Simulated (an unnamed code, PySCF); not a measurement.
The pair A = C2H3N (SMILES CC#N) (first 6 atoms), B = AsH3 (SMILES [AsH3]); geometry from B3LYP-D3(BJ)/def2-TZVP.
(charge 0, multiplicity 1):
```xyz
10

C     -0.51670     0.88931     0.12328
C     -0.67394    -0.51083     0.47996
N     -0.79564    -1.61503     0.77600
H     -0.27110     1.46463     1.01663
H      0.28544     1.00456    -0.60607
H     -1.44186     1.27478    -0.30576
As    -0.00497    -0.12743     3.93098
H      0.28477     0.04742     5.41872
H      0.90301    -1.34228     3.81953
H     -1.23575    -0.98130     4.19437
```

Rows in 6-31G* carry no dispersion term and start afresh at each structure (6-31G* with six Cartesian d functions); the Pople sets are all-electron and without relativity.

Programs: unnamed code (Gaussian basis) for Hartree–Fock, density functionals and correlated methods; PySCF for 6-31G* rows.

Total energies (hartree), monomers frozen at their geometry in the pair:

| structure | HF/6-31G* | HF/aug-cc-pVDZ | B3LYP/6-31G* |
|---|---|---|---|
| AB | -2367.5572224 | -2367.8443930 | -2370.1750992 |
| A in the pair's basis | -131.9273690 | -131.9437018 | -132.7556215 |
| B in the pair's basis | -2235.6299580 | -2235.9007379 | -2237.4189822 |
| A | -131.9266520 | -131.9436030 | -132.7545428 |
| B | -2235.6299088 | -2235.9004045 | -2237.4189098 |

Task: Work out the interaction energy without and with the counterpoise correction, and the superposition error, for each level.

Result: 
E(AB) − E(A) − E(B), times 627.509 kcal/mol, with the monomers in their own basis and then in the pair's basis:
- HF/6-31G*: -0.42 uncorrected, 0.07 corrected; the monomers gain 0.48 kcal/mol from borrowed functions
- HF/aug-cc-pVDZ: -0.24 uncorrected, 0.03 corrected; the monomers gain 0.27 kcal/mol from borrowed functions
- B3LYP/6-31G*: -1.03 uncorrected, -0.31 corrected; the monomers gain 0.72 kcal/mol from borrowed functions

The unnamed code is a quantum-chemistry and plane-wave program.
